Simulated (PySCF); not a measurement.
# From computed data to an observable: chemical shift, span and skew from a shielding tensor

CH₂ClFOSi, SMILES O=C[Si@@H](Cl)F. Atoms are numbered in the order given.

```xyz
7

O      2.4636    -0.6886    -0.0531
C      1.5545    -0.0555    -0.5372
Si    -0.2635    -0.4758    -0.0838
F     -1.1444    -0.5258    -1.4449
Cl    -0.9664     1.0703     1.0843
H      1.7568     0.8070    -1.2326
H     -0.3743    -1.7665     0.6243
```
Charge 0, spin multiplicity 1.

Coordinates come from a B3LYP-D3(BJ)/def2-SVP optimisation. The structure was generated by enumeration; whether it is a known compound was not checked. One conformer was computed; it need not be the lowest.

GIAO shieldings from PBE/pcSseg-1 (PySCF), non-relativistic, no solvent. The symmetric part of the tensor of F4 has the principal values 258.6, 335.2, 362.7 ppm. The same nucleus in CFCl3 has σ = 133.6 ppm at this level (PySCF, at its B3LYP-D3(BJ)/def2-TZVP geometry). Without spin–orbit terms, shifts of atoms bonded to Cl or Br come out too high.

Task: Work out the isotropic shielding, the ¹⁹F shift against CFCl3, the span and the skew.

Result: 
σ(iso) = (σ11 + σ22 + σ33)/3 = 318.8 ppm. δ = σ(ref) − σ(iso) = 133.6 − (318.8) = -185.2 ppm.
Span Ω = σ33 − σ11 = 104.1 ppm. Skew κ = 3(σ(iso) − σ22)/Ω = -0.47. Tumbling in solution averages the tensor to δ; in a static solid the shielding alone would spread this spin-1/2 line over Ω.
